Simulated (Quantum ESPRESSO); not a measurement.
# EuGe: which magnetic order is lowest, part 3 of 3

Aim: find out which collinear order of EuGe costs least.

Quantum ESPRESSO 7.5; PBE with U = 6 eV on Eu f (atomic projectors); plane waves with SSSP 1.3 efficiency PBE potentials, no spin-orbit coupling.

So far, absolute magnetization (μB): step 2 (run 1 (ferro ++)) 14.6; step 3 (antiferromagnetic, Kohn–Sham states 41, start moments [7.0 …) 14.2.

### Step 5. Start 4: antiferro q=(0,1/2,0) +−+−

The cell is doubled to 8 atoms to hold this order.

File pw.in:

```
&CONTROL
  calculation = 'scf'
  prefix = 'pwscf'
  outdir = './tmp'
  pseudo_dir = './pseudo'
  disk_io = 'nowf'
  tprnfor = .true.
  tstress = .true.
/
&SYSTEM
  ibrav = 0
  celldm(1) = 8
  nat = 8
  ntyp = 3
  ecutwfc = 50
  ecutrho = 400
  nbnd = 77
  occupations = 'smearing'
  smearing = 'fd'
  degauss = 0.00367493
  nspin = 2
  starting_magnetization(1) = 0.4118
  starting_magnetization(2) = -0.4118
  starting_magnetization(3) = 0
/
&ELECTRONS
  conv_thr = 1.6d-08
  electron_maxstep = 150
  mixing_beta = 0.3
/
ATOMIC_SPECIES
Eu1   151.9640 Eu.paw.z_17.atompaw.wentzcovitch.v1.2.upf
Eu2   151.9640 Eu.paw.z_17.atompaw.wentzcovitch.v1.2.upf
Ge     72.6300 ge_pbe_v1.4.uspp.F.UPF
CELL_PARAMETERS alat
   0.5486572719270   -1.3211416026533    0.0000000000000
   1.0973145438541    2.6422832053066    0.0000000000000
   0.0000000000000    0.0000000000000    0.9602620176762
ATOMIC_POSITIONS crystal
Eu1     0.1395580900    0.4302209550    0.7500000000
Eu2     0.1395580900    0.9302209550    0.7500000000
Eu1     0.8604419100    0.0697790450    0.2500000000
Eu2     0.8604419100    0.5697790450    0.2500000000
Ge      0.4279420400    0.2860289800    0.7500000000
Ge      0.4279420400    0.7860289800    0.7500000000
Ge      0.5720579600    0.2139710200    0.2500000000
Ge      0.5720579600    0.7139710200    0.2500000000
K_POINTS automatic
8 4 8 0 0 0
HUBBARD {atomic}
U Eu1-4f 6.0000
U Eu2-4f 6.0000
```

Command:

```bash
$ OMP_NUM_THREADS=1 mpirun -n 4 pw.x -nk 4 -in pw.in > pw.out
```

What it wrote:

```text
     [... lines left out ...]
Program PWSCF v.7.5 starts
     [... lines left out ...]
     number of atoms/cell      =            8
     [... lines left out ...]
     number of electrons       =       124.00
     number of Kohn-Sham states=           77
     kinetic-energy cutoff     =      50.0000  Ry
     charge density cutoff     =     400.0000  Ry
     scf convergence threshold =      1.6E-08
     [... lines left out ...]
      4 Sym. Ops., with inversion, found ( 3 have fractional translation)
     [... lines left out ...]
     number of k points=    90  Fermi-Dirac smearing, width (Ry)=  0.0037
     [... lines left out ...]
     iteration # 14     ecut=    50.00 Ry     beta= 0.30
     [... lines left out ...]
     Magnetic moment per site  (integrated on atomic sphere of radius R)
     atom   1 (R=0.310)  charge= 15.0360  magn=  6.9033
     atom   2 (R=0.310)  charge= 15.0360  magn= -6.9033
     atom   3 (R=0.310)  charge= 15.0360  magn=  6.9033
     atom   4 (R=0.310)  charge= 15.0360  magn= -6.9033
     atom   5 (R=0.253)  charge= 12.1229  magn= -0.0086
     atom   6 (R=0.253)  charge= 12.1229  magn=  0.0086
     atom   7 (R=0.253)  charge= 12.1229  magn= -0.0086
     atom   8 (R=0.253)  charge= 12.1229  magn=  0.0086
     [... lines left out ...]
     Tr[ns(  1)] (up, down, total) =   6.91593  0.00883  6.92476
     [... lines left out ...]
     Tr[ns(  2)] (up, down, total) =   0.00883  6.91593  6.92476
     [... lines left out ...]
     Tr[ns(  3)] (up, down, total) =   6.91593  0.00883  6.92476
     [... lines left out ...]
     Tr[ns(  4)] (up, down, total) =   0.00883  6.91593  6.92476
     [... lines left out ...]
     the Fermi energy is    11.1476 ev
!    total energy              =   -3425.04632622 Ry
     estimated scf accuracy    <          6.6E-09 Ry
     smearing contrib. (-TS)   =      -0.00205854 Ry
     [... lines left out ...]
     total magnetization       =    -0.00 Bohr mag/cell
     absolute magnetization    =    28.64 Bohr mag/cell
     convergence has been achieved in  14 iterations
     [... lines left out ...]
     Total force =     0.002520     Total SCF correction =     0.000184
     [... lines left out ...]
          total   stress  (Ry/bohr**3)                   (kbar)     P=       24.95
     [... lines left out ...]
```

Wall time 15 min (4 MPI ranks of AMD EPYC 9R14 (Zen 4), shared host); peak memory 5 GiB; 61 min of CPU time.

This step gave:

* smearing term TS: 0.02801 eV
* pressure: 2.495 GPa
* magnetization: 0 μB
* absolute magnetization: 28.64 μB
* final state: antiferromagnetic
* largest moment: 6.903 μB

### Step 6. Run 5, typed as no spin polarisation

File pw.in:

```
&CONTROL
  calculation = 'scf'
  prefix = 'pwscf'
  outdir = './tmp'
  pseudo_dir = './pseudo'
  disk_io = 'nowf'
  tprnfor = .true.
  tstress = .true.
/
&SYSTEM
  ibrav = 0
  celldm(1) = 8
  nat = 4
  ntyp = 2
  ecutwfc = 50
  ecutrho = 400
  nbnd = 41
  occupations = 'smearing'
  smearing = 'fd'
  degauss = 0.00367493
/
&ELECTRONS
  conv_thr = 8d-09
  electron_maxstep = 150
  mixing_beta = 0.3
/
ATOMIC_SPECIES
Eu    151.9640 Eu.paw.z_17.atompaw.wentzcovitch.v1.2.upf
Ge     72.6300 ge_pbe_v1.4.uspp.F.UPF
CELL_PARAMETERS alat
   0.5486572719270   -1.3211416026533    0.0000000000000
   0.5486572719270    1.3211416026533    0.0000000000000
   0.0000000000000    0.0000000000000    0.9602620176762
ATOMIC_POSITIONS crystal
Eu      0.1395580900    0.8604419100    0.7500000000
Eu      0.8604419100    0.1395580900    0.2500000000
Ge      0.4279420400    0.5720579600    0.7500000000
Ge      0.5720579600    0.4279420400    0.2500000000
K_POINTS automatic
8 8 8 0 0 0
HUBBARD {atomic}
U Eu-4f 6.0000
```

What it wrote:

```text
     [... lines left out ...]
Program PWSCF v.7.5 starts
     [... lines left out ...]
     number of atoms/cell      =            4
     [... lines left out ...]
     number of electrons       =        62.00
     number of Kohn-Sham states=           41
     kinetic-energy cutoff     =      50.0000  Ry
     charge density cutoff     =     400.0000  Ry
     scf convergence threshold =      8.0E-09
     [... lines left out ...]
      8 Sym. Ops., with inversion, found ( 4 have fractional translation)
     [... lines left out ...]
     number of k points=   105  Fermi-Dirac smearing, width (Ry)=  0.0037
     [... lines left out ...]
     iteration # 99     ecut=    50.00 Ry     beta= 0.30
     [... lines left out ...]
     Tr[ns(  1)] =   6.67920
     [... lines left out ...]
     Tr[ns(  2)] =   6.67920
     [... lines left out ...]
     the Fermi energy is    11.2370 ev
!    total energy              =   -1711.12501334 Ry
     estimated scf accuracy    <          3.6E-09 Ry
     smearing contrib. (-TS)   =      -0.01407970 Ry
     [... lines left out ...]
     convergence has been achieved in  99 iterations
     [... lines left out ...]
     Total force =     0.018603     Total SCF correction =     0.000014
     [... lines left out ...]
          total   stress  (Ry/bohr**3)                   (kbar)     P=      -12.28
     [... lines left out ...]
```

Elapsed: 10 min, on 4 MPI ranks; peak memory 1.6 GiB; 41 min of CPU time.

Numbers from this step:

| Quantity | Value |
| --- | --- |
| smearing term TS | 0.1916 eV |
| pressure | -1.228 GPa |
| final state | non-magnetic (no spin polarisation) |

### Step 7. The states side by side

An order is kept where moments of 0.15 μB or more survive with the typed signs; meshes match where a doubled cell samples the same k points as the first cell.

Orders:

```
                     start        final state  typed order kept  energy over the lowest (meV a seeded atom)  largest site moment (μB)  net moment (μB a cell of the first run)  mesh matched  CPU time (s)
                  ferro ++      ferromagnetic               yes                                           0                     6.924                                    14.38           yes         866.4
              antiferro +-  antiferromagnetic               yes                                       24.64                     6.897                                        0           yes         823.2
antiferro q=(0,0,1/2) +-+-  antiferromagnetic               yes                                       16.75                     6.911                                        0           yes          3303
antiferro q=(0,1/2,0) +-+-  antiferromagnetic               yes                                       19.34                     6.903                                        0           yes          3659
      no spin polarisation       non-magnetic                 -                                        9531                         0                                        0           yes          2441
```

### Step 8. Occupations of the corrected shells in the lowest state

Occupations of the Hubbard shells:

```
block  type  shell  spin  electrons                         occupation numbers
    1    Eu     4f    up      6.912  0.985 0.985 0.986 0.988 0.989 0.989 0.990
    1    Eu     4f  down     0.0087  0.001 0.001 0.001 0.001 0.001 0.001 0.002
    2    Eu     4f    up      6.912  0.985 0.985 0.986 0.988 0.989 0.989 0.990
    2    Eu     4f  down     0.0087  0.001 0.001 0.001 0.001 0.001 0.001 0.002
```

### Step 9. What came out

- lowest state found: ferromagnetic (from ferro ++)
- largest site moment: 6.92 μB
- next state with moments: antiferromagnetic, 16.8 meV a seeded atom higher
- state without moments (under the same U): 9531 meV a seeded atom higher

Under a U the spinless run pays the Hubbard penalty of a partly filled shell, so its energy overstates what forming the moments gains. Only these 5 starts were compared; other wavevectors, canted and longer-period orders were not. The 4f shell is half filled, so the spin-only picture is fair.

[Logs and program files are shortened in this print: banners, set-up blocks, solver, clock and traceback lines can be left out without a mark of their own.]

[Logs are printed without paths, hosts, clocks, repeated set-up lines and the standing remarks that a program may print on its own settings, such as how far it seeks lower states.]

[Hosts, paths, dates, database ids (printed as entryN), source tags and the programs' standing remarks are cut or masked in the printed files.]

[Where a cell is said to come from a database of computed structures, the database is the Materials Project.]
